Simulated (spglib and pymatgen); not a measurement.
```yaml
crystal:
  lattice:
    - [8.28890, -2.13671, 0.00000]
    - [8.28890, 2.13671, 0.00000]
    - [-6.60426, 0.00000, 8.14895]
  atoms:
    - { symbol: Sm, position: [0.50000, 0.50000, 0.00000] }
    - { symbol: Sm, position: [0.82859, 0.82859, 0.31496] }
    - { symbol: Sm, position: [0.17141, 0.17141, 0.68504] }
    - { symbol: Sb, position: [0.63978, 0.63978, 0.40967] }
    - { symbol: Sb, position: [0.36022, 0.36022, 0.59033] }
    - { symbol: Sb, position: [0.17123, 0.17123, 0.02448] }
    - { symbol: Sb, position: [0.82877, 0.82877, 0.97552] }
    - { symbol: Pt, position: [0.83046, 0.83046, 0.73112] }
    - { symbol: Pt, position: [0.16954, 0.16954, 0.26888] }
    - { symbol: Pt, position: [0.62285, 0.62285, 0.84462] }
    - { symbol: Pt, position: [0.37715, 0.37715, 0.15538] }
    - { symbol: Pt, position: [0.50000, 0.50000, 0.50000] }
    - { symbol: Pt, position: [0.98274, 0.98274, 0.67310] }
    - { symbol: Pt, position: [0.01726, 0.01726, 0.32690] }
```

Problem. Give the reciprocal lattice vectors (with 2π) and the volume of the Brillouin zone.

Solution. rows in 1/Å:
```
 0.3790  -1.4703   0.3072
 0.3790   1.4703   0.3072
 0.0000   0.0000   0.7710
```

Zone volume 0.8593 Å⁻³.

Problem. Reduce the Γ-centred 6×6×3 Monkhorst–Pack mesh by symmetry and time reversal: how many points are left?

Solution. 34 of 108.

Structure: Materials Project mp-11185, relaxed with DFT. Worked out with spglib and pymatgen to 0.01 Å.
